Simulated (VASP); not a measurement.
# A VASP study of Ni2N (PBEsol + D3(BJ) + U): structure first, properties next, part 8 of 8

Aim: relax Ni2N, then compute properties on the relaxed cell. The cell is invented: other elements were put on sites of a known structure type. It may not be a known or stable phase.

VASP 6.6.1, plane waves and PAW; the level of theory is named at each step.

Still holding for the runs below: The magnetic state follows from one typed start and may not be the lowest. The k-mesh is coarse for a metal.

So far. Step 7 (Band structure (r2SCAN + U)): There is no gap at this level. Step 9 (Zone-centre phonons (PBEsol + D3(BJ) + U)): The three acoustic modes lie within 5.0 cm⁻¹ of zero, and all others are real. By the characters of their eigenvectors the optical modes sort into (cm⁻¹) Raman active: Eg 204, A1g 326; infrared active: A2u 457, Eu 518. With a centre of inversion no mode is active in both.

## (10) A single point (PBEsol + D3(BJ) + U), changed input

Level of this step: PBEsol with D3(BJ), DFT+U (Ni d 4.5 eV), spin-polarised from an antiferromagnetic start; plane waves and PAW (Ni, N); invented cell (VASP).

A single point gives energy, forces and stress at these settings. Some settings are moved from the usual, to see what they do.

INCAR reads:

```
SYSTEM = Ni2N
PREC = Accurate
ENCUT = 800
EDIFF = 1E-06
NELM = 100
ISMEAR = 0
SIGMA = 0.05
LREAL = .FALSE.
ALGO = Fast
GGA = PS
IVDW = 12
ISPIN = 2
MAGMOM = 0.539 -0.539 0
LDAU = .TRUE.
LDAUTYPE = 2
LDAUL = 2 -1
LDAUU = 4.5 0
LDAUJ = 0 0
LDAUPRINT = 1
LASPH = .TRUE.
LMAXMIX = 4
LORBIT = 11
LWAVE = .FALSE.
LCHARG = .FALSE.
ISIF = 2
AMIX = 0.2
BMIX = 1E-04
AMIX_MAG = 0.8
BMIX_MAG = 1E-04
```

POSCAR reads:

```
Ni2N
1.0
    2.7464493590      0.0000000000      0.0000000000
   -1.3732246795      2.3784949187      0.0000000000
    0.0000000000      0.0000000000      3.9377165014
Ni N
2 1
Direct
    0.6666666700      0.3333333300      0.7423674599
    0.3333333300      0.6666666700      0.2576325401
    0.0000000000      0.0000000000      0.0000000000
```

KPOINTS reads:

```
Automatic mesh
0
Gamma
8 8 5
0 0 0
```

Potentials, in the order of the species: Ni and N (PBE family, release 64).

Launch:

```
> mpirun -np 1 vasp_std
```

The log of the run:

```text
[... set-up lines as in an earlier step ...]
 entering main loop
       N       E                     dE             d eps       ncg     rms          rms(c)
DAV:   1     0.160484986778E+03    0.16048E+03   -0.16266E+04  2584   0.298E+03
DAV:   2    -0.541467352081E+01   -0.16590E+03   -0.16142E+03  2696   0.392E+02
DAV:   3    -0.172901831673E+02   -0.11876E+02   -0.11651E+02  2736   0.134E+02
DAV:   4    -0.175635913206E+02   -0.27341E+00   -0.27131E+00  3032   0.196E+01
DAV:   5    -0.175682595767E+02   -0.46683E-02   -0.46681E-02  2952   0.226E+00    0.250E+01
RMM:   6    -0.149193191403E+02    0.26489E+01   -0.77018E+00  2705   0.377E+01    0.148E+01
RMM:   7    -0.150365211171E+02   -0.11720E+00   -0.86646E-01  2826   0.104E+01    0.114E+01
RMM:   8    -0.151228118417E+02   -0.86291E-01   -0.32086E-01  2802   0.562E+00    0.319E+00
RMM:   9    -0.151383550066E+02   -0.15543E-01   -0.92556E-02  2703   0.499E+00    0.653E-01
RMM:  10    -0.151443357088E+02   -0.59807E-02   -0.27854E-02  2862   0.161E+00    0.485E-01
RMM:  11    -0.151488768494E+02   -0.45411E-02   -0.11038E-02  2724   0.164E+00    0.363E-01
RMM:  12    -0.151506578283E+02   -0.17810E-02   -0.86949E-03  2843   0.116E+00    0.189E-01
RMM:  13    -0.151520369284E+02   -0.13791E-02   -0.29915E-03  2935   0.552E-01    0.129E-01
RMM:  14    -0.151524583294E+02   -0.42140E-03   -0.77906E-04  2778   0.349E-01    0.634E-02
RMM:  15    -0.151524530381E+02    0.52913E-05   -0.30240E-04  2966   0.194E-01    0.398E-02
RMM:  16    -0.151525053092E+02   -0.52271E-04   -0.15394E-04  3100   0.119E-01    0.337E-02
RMM:  17    -0.151525160596E+02   -0.10750E-04   -0.37231E-05  2950   0.678E-02    0.121E-02
RMM:  18    -0.151525164305E+02   -0.37093E-06   -0.13457E-05  2909   0.489E-02    0.600E-03
RMM:  19    -0.151525169901E+02   -0.55967E-06   -0.47952E-06  2014   0.188E-02
   1 F= -.16146677E+02 E0= -.16145302E+02  d E =-.275076E-02  mag=    -0.0000
```

Elapsed: 91 s, on 1 MPI rank of AMD EPYC 7R43, shared host; peak memory 0.2 GiB.

From OUTCAR (step 10):

```text
   ENCUT  =  800.0 eV  58.80 Ry    7.67 a.u.   6.33  6.33  9.08*2*pi/ulx,y,z

   NELECT =      25.0000    total number of electrons

atom =   1  type =  1  l = 2

 onsite density matrix

spin component  1

spin component  2

  0.7987 -0.0000 -0.0000  0.1629  0.0000
 -0.0000  0.7717  0.0000  0.0000  0.1629
 -0.0000  0.0000  0.9393 -0.0000  0.0000
  0.1629  0.0000 -0.0000  0.7717  0.0000
  0.0000  0.1629  0.0000  0.0000  0.7987

 occupancies and eigenvectors

  o =  0.6217  v =  0.0000  0.0000  0.0000  0.0000  0.0000  0.6772  0.0000  0.0000 -0.7358 -0.0000      0.0000  0.0000  0.0000  0.0000  0.0000  0.0000  0.0000  0.0000  0.0000  0.0000
  o =  0.6217  v =  0.0000  0.0000  0.0000  0.0000  0.0000  0.0000  0.7358  0.0000  0.0000 -0.6772      0.0000  0.0000  0.0000  0.0000  0.0000  0.0000  0.0000  0.0000  0.0000  0.0000
  o =  0.8720  v =  0.5987  0.0000  0.0000 -0.8010 -0.0000  0.0000  0.0000  0.0000  0.0000  0.0000      0.0000  0.0000  0.0000  0.0000  0.0000  0.0000  0.0000  0.0000  0.0000  0.0000
  o =  0.8720  v =  0.0000  0.8010  0.0000  0.0000 -0.5987  0.0000  0.0000  0.0000  0.0000  0.0000      0.0000  0.0000  0.0000  0.0000  0.0000  0.0000  0.0000  0.0000  0.0000  0.0000
  o =  0.9393  v =  0.0000  0.0000  0.0000  0.0000  0.0000  0.0000  0.0000 -1.0000  0.0000  0.0000      0.0000  0.0000  0.0000  0.0000  0.0000  0.0000  0.0000  0.0000  0.0000  0.0000
  o =  0.9412  v =  0.0000 -0.0000  1.0000  0.0000 -0.0000  0.0000  0.0000  0.0000  0.0000  0.0000      0.0000  0.0000  0.0000  0.0000  0.0000  0.0000  0.0000  0.0000  0.0000  0.0000
  o =  0.9487  v =  0.0000  0.0000  0.0000  0.0000  0.0000 -0.7358  0.0000  0.0000 -0.6772 -0.0000      0.0000  0.0000  0.0000  0.0000  0.0000  0.0000  0.0000  0.0000  0.0000  0.0000
  o =  0.9487  v =  0.0000  0.0000  0.0000  0.0000  0.0000  0.0000  0.6772  0.0000  0.0000  0.7358      0.0000  0.0000  0.0000  0.0000  0.0000  0.0000  0.0000  0.0000  0.0000  0.0000
  o =  0.9619  v = -0.8010  0.0000  0.0000 -0.5987 -0.0000  0.0000  0.0000  0.0000  0.0000  0.0000      0.0000  0.0000  0.0000  0.0000  0.0000  0.0000  0.0000  0.0000  0.0000  0.0000
  o =  0.9619  v =  0.0000  0.5987  0.0000 -0.0000  0.8010  0.0000  0.0000  0.0000  0.0000  0.0000      0.0000  0.0000  0.0000  0.0000  0.0000  0.0000  0.0000  0.0000  0.0000  0.0000

atom =   2  type =  1  l = 2

 onsite density matrix

spin component  1

  0.7987 -0.0000 -0.0000  0.1629  0.0000
 -0.0000  0.7717  0.0000  0.0000  0.1629
 -0.0000  0.0000  0.9393 -0.0000  0.0000
  0.1629  0.0000 -0.0000  0.7717 -0.0000
  0.0000  0.1629  0.0000 -0.0000  0.7987

spin component  2

  0.9297  0.0000 -0.0000  0.0431  0.0000
  0.0000  0.9042  0.0000  0.0000  0.0431
 -0.0000  0.0000  0.9412 -0.0000  0.0000
  0.0431  0.0000 -0.0000  0.9042  0.0000
  0.0000  0.0431  0.0000  0.0000  0.9297

 occupancies and eigenvectors

  o =  0.6217  v =  0.6772  0.0000  0.0000 -0.7358 -0.0000  0.0000  0.0000  0.0000  0.0000  0.0000      0.0000  0.0000  0.0000  0.0000  0.0000  0.0000  0.0000  0.0000  0.0000  0.0000
  o =  0.6217  v =  0.0000 -0.7358 -0.0000  0.0000  0.6772  0.0000  0.0000  0.0000  0.0000  0.0000      0.0000  0.0000  0.0000  0.0000  0.0000  0.0000  0.0000  0.0000  0.0000  0.0000
  o =  0.8720  v =  0.0000  0.0000  0.0000  0.0000  0.0000 -0.5987  0.0000 -0.0000  0.8010  0.0000      0.0000  0.0000  0.0000  0.0000  0.0000  0.0000  0.0000  0.0000  0.0000  0.0000
  o =  0.8720  v =  0.0000  0.0000  0.0000  0.0000  0.0000  0.0000  0.8010  0.0000  0.0000 -0.5987      0.0000  0.0000  0.0000  0.0000  0.0000  0.0000  0.0000  0.0000  0.0000  0.0000
  o =  0.9393  v =  0.0000  0.0000 -1.0000 -0.0000  0.0000  0.0000  0.0000  0.0000  0.0000  0.0000      0.0000  0.0000  0.0000  0.0000  0.0000  0.0000  0.0000  0.0000  0.0000  0.0000
  o =  0.9412  v =  0.0000  0.0000  0.0000  0.0000  0.0000  0.0000 -0.0000  1.0000  0.0000 -0.0000      0.0000  0.0000  0.0000  0.0000  0.0000  0.0000  0.0000  0.0000  0.0000  0.0000
  o =  0.9487  v = -0.7358  0.0000  0.0000 -0.6772 -0.0000  0.0000  0.0000  0.0000  0.0000  0.0000      0.0000  0.0000  0.0000  0.0000  0.0000  0.0000  0.0000  0.0000  0.0000  0.0000
  o =  0.9487  v =  0.0000 -0.6772 -0.0000  0.0000 -0.7358  0.0000  0.0000  0.0000  0.0000  0.0000      0.0000  0.0000  0.0000  0.0000  0.0000  0.0000  0.0000  0.0000  0.0000  0.0000
  o =  0.9619  v =  0.0000  0.0000  0.0000  0.0000  0.0000 -0.8010  0.0000  0.0000 -0.5987 -0.0000      0.0000  0.0000  0.0000  0.0000  0.0000  0.0000  0.0000  0.0000  0.0000  0.0000
  o =  0.9619  v =  0.0000  0.0000  0.0000  0.0000  0.0000  0.0000  0.5987  0.0000 -0.0000  0.8010      0.0000  0.0000  0.0000  0.0000  0.0000  0.0000  0.0000  0.0000  0.0000  0.0000

 E-fermi :   9.9289

 spin component 1
 k-point     1 :       0.0000    0.0000    0.0000
  band No.  band energies     occupation
    ...
      9       6.9984      1.00000
     10       6.9984      1.00000
     11       7.5363      1.00000
     12       7.5363      1.00000
     13       9.2752      1.00000
     14      12.5998      0.00000
     15      12.5998      0.00000
     16      19.3113      0.00000

 k-point     2 :       0.1250   -0.0000    0.0000
  band No.  band energies     occupation
    ...
      9       7.0565      1.00000
     10       7.0808      1.00000
     11       7.7676      1.00000
     12       8.3138      1.00000
     13       9.5268      1.00000
     14      12.0304      0.00000
     15      12.4002      0.00000
     16      20.1980      0.00000

 Edisp (eV)   -0.99416

  Total       0.00764     0.00764     0.01915     0.00000     0.00000     0.00000
  in kB       0.47564     0.47564     1.19277     0.00000     0.00000     0.00000
  external pressure =        0.71 kB  Pullay stress =        0.00 kB

 POSITION                                       TOTAL-FORCE (eV/Angst)
 -----------------------------------------------------------------------------------
      1.37322      0.79283      2.92323         0.000000      0.000000      0.004180
     -0.00000      1.58566      1.01448        -0.000000      0.000000     -0.004180
      0.00000      0.00000      0.00000        -0.000000      0.000000      0.000000
 -----------------------------------------------------------------------------------
    total drift:                               -0.000000      0.000000     -0.000000

  FREE ENERGIE OF THE ION-ELECTRON SYSTEM (eV)
  ---------------------------------------------------
  free  energy   TOTEN  =       -16.1466772664 eV

  energy  without entropy=      -16.1439265089  energy(sigma->0) =      -16.14530189

[... 7 parts as in an earlier step ...]

[... 14 further parts left out ...]
```

ALGO, AMIX, BMIX, AMIX_MAG and BMIX_MAG act on the way to self-consistency or on speed; a fully converged result doesn't depend on them, though slow mixing can meet EDIFF with the stress still off.

This step gave:

* free energy (TOTEN): -16.15 eV
* energy at zero smearing: -16.15 eV
* Fermi energy: 9.929 eV
* pressure: 0.07147 GPa

Spin moment in the PAW sphere by atom:

```tsv
atom	spin moment in the PAW sphere (μB)
Ni1	0.539
Ni2	-0.539
N3	0.000
```

The pressure is 0.07 GPa and the largest force 0.004 eV/Å.

## (11) Results

| Item | Value |
| --- | --- |
| relaxed volume | 8.574 Å³/atom |
| relaxed conventional cell a, b, c | 2.746, 2.746, 3.938 Å; angles 90.0, 90.0, 120.0° |
| space group after relaxing, within 0.02 Å | P-3m1 (No. 164) |
| moment of the cell (12×12×7 mesh) | 0 μB |
| largest site moment (12×12×7 mesh) | 0.534 μB on Ni1 |
| band gap | none, a metal |
| DOS at the Fermi level | 1.36 states/eV/cell |
| band gap (r2SCAN + U) | none, a metal |
| highest zone-centre mode | 518 cm⁻¹ |

What this shows: With PBEsol + D3(BJ) + U, Ni2N relaxes to 8.574 Å³/atom in space group P-3m1, comes out as a metal and keeps moments of up to 0.534 μB (12×12×7 mesh). Not obtained: elastic constants (PBEsol + D3(BJ) + U), because the run crashed. Band structure (PBEsol + D3(BJ) + U): Of the bands kept, 1 crosses the Fermi level on this path. Band structure (r2SCAN + U): Of the bands kept, 1 crosses the Fermi level on this path. Zone-centre phonons (PBEsol + D3(BJ) + U): The highest mode in this list at Γ, 518.1 cm⁻¹, is mostly motion of N (89 % of the kinetic energy). The other levels ran on the cell relaxed with PBEsol + D3(BJ) + U, and without spin-orbit coupling unless named. The k-sampling is coarse for a metal, so the Fermi level, moments, pressures and the shape of the cell carry errors. Only the typed magnetic starts were tried, so the magnetic ground state may differ and with it the other results. Modes at Γ alone can't show that the crystal is stable at other wave vectors. No search among competing phases was made. All values are for a static lattice at zero temperature.

[Lines on the potential files, build, host, timing and source positions are cut from VASP's logs without a mark.]

[Logs are printed without paths, hosts, clocks, repeated set-up lines and the standing remarks that a program may print on its own settings, such as how far it seeks lower states.]

[Hosts, paths, dates, database ids (printed as entryN), source tags and the programs' standing remarks are cut or masked in the printed files.]

[A measured line is paired with the nearest computed mode of its activity, which favours agreement.]

[In band tables of VASP the shares of atoms and orbitals are scaled to a sum of 1 inside the atoms' spheres.]
